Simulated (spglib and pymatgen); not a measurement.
**SiCl$_{2}$ in P2₁2₁2₁**

```cif
data_Cl8Si4
_chemical_formula_sum 'Si4 Cl8'
_space_group_name_H-M_alt 'P212121'
_space_group_IT_number 19
_space_group_name_Hall 'P 2ac 2ab'
_cell_length_a 4.02709
_cell_length_b 7.18940
_cell_length_c 13.79623
_cell_angle_alpha 90.000
_cell_angle_beta 90.000
_cell_angle_gamma 90.000
loop_
_atom_site_label
_atom_site_type_symbol
_atom_site_symmetry_multiplicity
_atom_site_Wyckoff_symbol
_atom_site_fract_x
_atom_site_fract_y
_atom_site_fract_z
_atom_site_occupancy
Si1 Si 4 a 0.02451 0.66377 0.01075 1
Cl1 Cl 4 a 0.52661 0.05104 0.08823 1
Cl2 Cl 4 a 0.02629 0.55758 0.14967 1
```

### Question
Describe the stacking of atomic layers parallel to (010) and the surface mesh of an ideal cut.

### Answer
Surface mesh 4.027 Å × 13.796 Å, angle 90.0°, area 55.56 Å². The stacking repeats (up to a lateral shift) every 7.189 Å. Layers (atoms within 0.1 Å grouped), per mesh:

```
layer  height (Å)  atoms  gap to next (Å)
-----  ----------  -----  ---------------
1            0.00     Si             0.79
2            0.79    Cl2             0.78
3            1.57    Cl2             0.79
4            2.35     Si             1.24
5            3.59     Si             0.79
6            4.38    Cl2             0.78
7            5.16    Cl2             0.79
8            5.95     Si             1.24
```

Structure: Materials Project mp-29174, relaxed with DFT. (spglib and pymatgen; tolerance 0.01 Å.)
